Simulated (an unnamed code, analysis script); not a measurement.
# Energy of spin spirals in GdPd3, part 2 of 2

Does a spiral lie below the collinear start of GdPd3, and how stiff are the moments?

unnamed code; PBE, PAW set soft_2.

So far. Step 3 (Mesh refined): The run ends ferromagnetic, with a net moment of 7.09 μB a cell, against 7.02 μB on the first mesh. Step 4 (q = (0, 0, 0)): The largest moment is 6.93 μB, against 6.93 μB in the collinear run.

The database entry behind the starting cell differs from later determinations by our own check (about 0.3 % short), so it need not match the best structure at ambient conditions.

**5. q = (0, 0.333, 0)**

Level of this step: unnamed-code DFT, spin spiral by the generalised Bloch theorem, no spin-orbit coupling; PBE, PAW default (unnamed code).

Only q changes. The cell stays that of the crystal, since the generalised Bloch theorem carries the rotation from cell to cell.

input.yaml reads:

```yaml
crystal:
  lattice:
    - [4.08, 0.0, 0.0]
    - [0.0, 4.08, 0.0]
    - [0.0, 0.0, 4.08]
  atoms:
    - { symbol: Gd, position: [0.0, 0.0, 0.0], spin: 6.93, spin_axis: [1.0, 0.0, 0.0] }
    - { symbol: Pd, position: [0.0, 0.5, 0.5] }
    - { symbol: Pd, position: [0.5, 0.0, 0.5] }
    - { symbol: Pd, position: [0.5, 0.5, 0.0] }
kpoints:
  mp_grid: { grid: [12, 12, 12] }
hamiltonian:
  xc: pbe
scf:
  occupations: { method: fermi_dirac, width: 0.05 }
  max_iter: 120
  convergence: { dr2_threshold: 1.0e-08 }
basis:
  ecutwfc: 420.0
magnetization:
  noncollinear: true
  spin_spiral: { q: [0.0, 0.33333333, 0.0] }
checkpoint:
  read: start
```

Launch:

```bash
$ dft run input.yaml --threads 1 --pin off --max-ram 4096MiB --backend cpu --events-out ev --progress --plain --runs-dir out
```

Numbers of over 12 decimals in the logs are rounded to 6 here.

Log:

```text
[...]
Crystal: 4 atoms, lattice volume = 67.917 Å³
Basis set: ecut = 420 eV, 1357 PW (Γ)
Bands: 88, of which v1, the nominal top of the filled ones, is band 72 counted from 1 (71 counted from 0)
Symmetry: 8 space group operations
k-points: 196 of 1728
[...]
SCF iter   7: F=-30254.071667 eV  HF=-30254.071667 eV  |F-HF|=3.82e-9  |Δ(HF+E_count)|=   4.67e-9  Δρ=2.30e-6  dr2=4.36e-9  dr2_m=2.20e-10  ethr=5.86e-12  |M|=6.97e0 ∫|m|=7.06e0 μB  |m|>n=0.0e0 m-floor=0.0e0 τ_xc=3.6e-4 mc-row=0.0e0  ⟨swp⟩=2.1  Hψ=60812  notcnv=0
SCF 1 converged in 7 iterations: F = -30254.071667 eV  dr2 = 4.36e-9
[...]
SCF converged after 7 iterations
an eigenvalue changed by more than its tolerance at an iteration that met the thresholds in force, so the SCF went on 1 time: the last check found none over its tolerance
Magnetization: |M| = 6.9664 μB,  M = (+6.9664, -0.0000, +0.0000) μB
Absolute magnetization: 7.0638 μB (∫|m|, with the PAW one-centre terms)
  site 0: m = (+6.9257, -0.0000, +0.0000) μB, |m| = 6.9257 μB  (R = 1.19 Å)
  site 1: m = (+0.0038, -0.0000, +0.0000) μB, |m| = 0.0038 μB  (R = 1.19 Å)
  site 2: m = (+0.0120, +0.0000, +0.0000) μB, |m| = 0.0120 μB  (R = 1.19 Å)
  site 3: m = (+0.0038, -0.0000, +0.0000) μB, |m| = 0.0038 μB  (R = 1.19 Å)
Free energy (F): -30254.071667 eV
[...]
Internal energy: -30254.055720 eV  (E = F + TS)
E sigma→0 (E₀):  -30254.063694 eV
Entropy (-TS):   -0.015947 eV (-3.987 meV/atom)
Fermi energy:    18.855505 eV
[...]
```

Wall time 8.3 min (1 thread of Arm Neoverse V1, shared host); peak memory 1.8 GiB.

The energy of the cell lies 0.294 meV below that at q = 0, and the largest moment is 6.93 μB against 6.93 μB.

**6. q = (0, 0.5, 0)**

Changes to input.yaml since step 5:

```diff
@@ -22,3 +22,3 @@
   noncollinear: true
-  spin_spiral: { q: [0.0, 0.33333333, 0.0] }
+  spin_spiral: { q: [0.0, 0.5, 0.0] }
 checkpoint:
```

Log:

```text
[...]
Crystal: 4 atoms, lattice volume = 67.917 Å³
Basis set: ecut = 420 eV, 1357 PW (Γ)
Bands: 88, of which v1, the nominal top of the filled ones, is band 72 counted from 1 (71 counted from 0)
Symmetry: 8 space group operations
k-points: 196 of 1728
[...]
site 1: m = (-0.0000, -0.0000, +0.0000) μB, |m| = 0.0000 μB  (R = 1.19 Å)
  site 2: m = (+0.0136, +0.0000, +0.0000) μB, |m| = 0.0136 μB  (R = 1.19 Å)
  site 3: m = (-0.0000, -0.0000, +0.0000) μB, |m| = 0.0000 μB  (R = 1.19 Å)
Free energy (F): -30254.071888 eV
[...]
Internal energy: -30254.056068 eV  (E = F + TS)
E sigma→0 (E₀):  -30254.063978 eV
Entropy (-TS):   -0.015820 eV (-3.955 meV/atom)
Fermi energy:    18.854925 eV
[...]
[key lines of the parts left out:]
SCF converged after 7 iterations
Magnetization: |M| = 6.8551 μB,  M = (+6.8551, -0.0000, +0.0000) μB
```

It took 8.7 min on 1 thread; peak memory 1.8 GiB.

The energy of the cell lies 0.515 meV below that at q = 0, and the largest moment is 6.93 μB against 6.93 μB.

**7. q = (0.333, 0.333, 0.333)**

Changes to input.yaml since step 6:

```diff
@@ -22,3 +22,3 @@
   noncollinear: true
-  spin_spiral: { q: [0.0, 0.5, 0.0] }
+  spin_spiral: { q: [0.33333333, 0.33333333, 0.33333333] }
 checkpoint:
```

Log:

```text
[...]
Crystal: 4 atoms, lattice volume = 67.917 Å³
Basis set: ecut = 420 eV, 1357 PW (Γ)
Bands: 88, of which v1, the nominal top of the filled ones, is band 72 counted from 1 (71 counted from 0)
Symmetry: 6 space group operations
k-points: 189 of 1728
[...]
site 1: m = (+0.0036, -0.0000, +0.0000) μB, |m| = 0.0036 μB  (R = 1.19 Å)
  site 2: m = (+0.0036, -0.0000, +0.0000) μB, |m| = 0.0036 μB  (R = 1.19 Å)
  site 3: m = (+0.0036, -0.0000, +0.0000) μB, |m| = 0.0036 μB  (R = 1.19 Å)
Free energy (F): -30254.075230 eV
[...]
Internal energy: -30254.059863 eV  (E = F + TS)
E sigma→0 (E₀):  -30254.067546 eV
Entropy (-TS):   -0.015368 eV (-3.842 meV/atom)
Fermi energy:    18.849988 eV
[...]
[key lines of the parts left out:]
SCF converged after 7 iterations
Magnetization: |M| = 6.8091 μB,  M = (+6.8091, +0.0000, +0.0000) μB
```

Wall time 6.7 min (1 thread); peak memory 1.7 GiB.

The energy of the cell lies 3.86 meV below that at q = 0, and the largest moment is 6.93 μB against 6.93 μB.

**8. q = (0.5, 0.5, 0.5)**

Changes to input.yaml since step 7:

```diff
@@ -22,3 +22,3 @@
   noncollinear: true
-  spin_spiral: { q: [0.33333333, 0.33333333, 0.33333333] }
+  spin_spiral: { q: [0.5, 0.5, 0.5] }
 checkpoint:
```

Log:

```text
[...]
Crystal: 4 atoms, lattice volume = 67.917 Å³
Basis set: ecut = 420 eV, 1357 PW (Γ)
Bands: 88, of which v1, the nominal top of the filled ones, is band 72 counted from 1 (71 counted from 0)
Symmetry: 6 space group operations
k-points: 189 of 1728
[...]
site 1: m = (-0.0000, +0.0000, +0.0000) μB, |m| = 0.0000 μB  (R = 1.19 Å)
  site 2: m = (-0.0000, +0.0000, +0.0000) μB, |m| = 0.0000 μB  (R = 1.19 Å)
  site 3: m = (-0.0000, +0.0000, +0.0000) μB, |m| = 0.0000 μB  (R = 1.19 Å)
Free energy (F): -30254.075424 eV
[...]
Internal energy: -30254.059528 eV  (E = F + TS)
E sigma→0 (E₀):  -30254.067476 eV
Entropy (-TS):   -0.015896 eV (-3.974 meV/atom)
Fermi energy:    18.853008 eV
[...]
[key lines of the parts left out:]
SCF converged after 7 iterations
Magnetization: |M| = 6.4987 μB,  M = (+6.4987, -0.0000, +0.0000) μB
```

Wall time 7 min (1 thread); peak memory 1.8 GiB.

The energy of the cell lies 4.05 meV below that at q = 0, and the largest moment is 6.93 μB against 6.93 μB.

The other 5 runs of this kind were made alike; their results stand in the table below.

**9. E(q)**

```csv
q (reciprocal lattice),path length (1/Å),E(q) − E(0) (meV a magnetic atom),|m| Gd no. 1 (μB)
"(0, 0, 0)",0.000,0.00,6.93
"(0, 0.333, 0)",0.513,-0.29,6.93
"(0, 0.5, 0)",0.770,-0.52,6.93
"(0.333, 0.5, 0)",1.283,-2.20,6.93
"(0.5, 0.5, 0)",1.540,-2.63,6.93
"(0.333, 0.333, 0)",1.903,-1.78,6.93
"(0.167, 0.167, 0)",2.266,-0.35,6.93
"(0, 0, 0)",2.629,0.00,6.93
"(0.167, 0.167, 0.167)",3.074,-0.51,6.93
"(0.333, 0.333, 0.333)",3.518,-3.86,6.93
"(0.5, 0.5, 0.5)",3.963,-4.05,6.93
```

**10. Outcome**

```yaml
lowest_point_of_the_path: q = (0.5, 0.5, 0.5), -4.05 meV a magnetic atom from q = 0
highest_point: 0 meV a magnetic atom
```

**Reading.** The state at q = (0.5, 0.5, 0.5) lies 4.05 meV a magnetic atom below the ferromagnetic start, so that start is not the lowest state; a flat spiral with q made of halves, on one magnetic atom a cell, is a collinear order of a doubled cell. The moments change by at most 1 % from their size at q = 0, so they are nearly rigid. No spin model is given, since a fit of a few shells misses single points by over 4 % of their range. The 10 spiral runs took 1.6 h of wall time, added up. Energies are free energies at a smearing of 0.05 eV, and with partly filled levels differences shift, at times strongly, as the smearing goes to zero. On f shells a spiral can end in a higher orbital state at some q, which shows as jumps in E(q).

[Logs and program files are shortened in this print: banners, set-up blocks, solver, clock and traceback lines can be left out without a mark of their own.]

[Logs are printed without paths, hosts, clocks, repeated set-up lines and the standing remarks that a program may print on its own settings, such as how far it seeks lower states.]

[Hosts, paths, dates, database ids (printed as entryN), source tags and the programs' standing remarks are cut or masked in the printed files.]
